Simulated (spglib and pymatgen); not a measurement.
## Li2MnO2: one structure

This cell was written in a non-standard basis with a shifted origin.

```xyz
5
Lattice="0.0000 0.0000 5.2335 -1.5868 2.7483 5.2335 -1.5868 -2.7483 -5.2335" Properties=species:S:1:pos:R:3 pbc="T T T"
Li    -1.7075    -0.4209     2.6017
Li    -1.7075     1.4113     6.4597
Mn    -1.7075    -2.2532    -0.7029
O     -1.7075     1.4113     3.2369
O     -1.7075    -0.4209     0.5910
```

### Question
What is the symmetry of this crystal? Give space group, standard cell and sites.

### Answer
Trigonal, point group -3m, Pearson symbol hP5; the primitive cell holds 5 atoms. Sites, in one of the equivalent choices of origin:

Space group P-3m1 (No. 164); a = b = 3.174 Å, c = 5.234 Å, α = β = 90.00°, γ = 120.00°

```csv
atom,site,symmetry,x,y,z
Li,2d,3m.,0.6667,0.3333,0.3686
Mn,1a,-3m.,0.0000,0.0000,0.0000
O,2d,3m.,0.3333,0.6667,0.2472
```

Coordinates from mp-19279 of the Materials Project (computed, not measured). Worked out with spglib and pymatgen to 0.01 Å.
